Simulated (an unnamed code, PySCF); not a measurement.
A series of C-H bond dissociation energy values:

A. CC[O][GeH3] [ethoxygermane] → [CH2]C[O][GeH3] + H atom
B. CCOC [methoxyethane] -> [CH2]OCC + H atom
C. CCC=O → [CH2]CC=O + H atom
D. CCC(C)CC → [CH2]CC(C)CC + H atom
E. O=c1cc1 -> O=c1[c]c1 + H atom

Quantity: bond dissociation energy (enthalpy at 298 K, with B3LYP-D3(BJ) rigid-rotor harmonic-oscillator terms from PySCF), kJ/mol. Geometries: B3LYP-D3(BJ)/def2-TZVP minima from the unnamed code, one conformer each, not searched for the lowest. Cores are frozen in the correlated levels unless marked. Open shells are spin-unrestricted. No spin-orbit coupling. Frozen are the shells of the preceding noble gas and the d and f shells that filled before the atom's block. Non-relativistic. CBS marks a two-point X^-3 extrapolation of the correlation energy; Hartree-Fock from the larger set. [CCSD(T)-MP2]/basis is that difference in the basis named.

```csv
,HF/cc-pVDZ (unnamed code),B3LYP-D4/def2-TZVPD (unnamed code + dftd4),PBE0/STO-3G (unnamed code),"RI-MP2/CBS(cc-pVTZ,cc-pVQZ)+[CCSD(T)-MP2]/cc-pVDZ (unnamed code)"
A,319.1,418.9,541.4,433.5
B,304.3,391.0,492.0,408.3
C,315.2,415.8,538.2,430.1
D,310.6,411.9,536.5,426.2
E,341.8,396.9,487.2,409.3
```
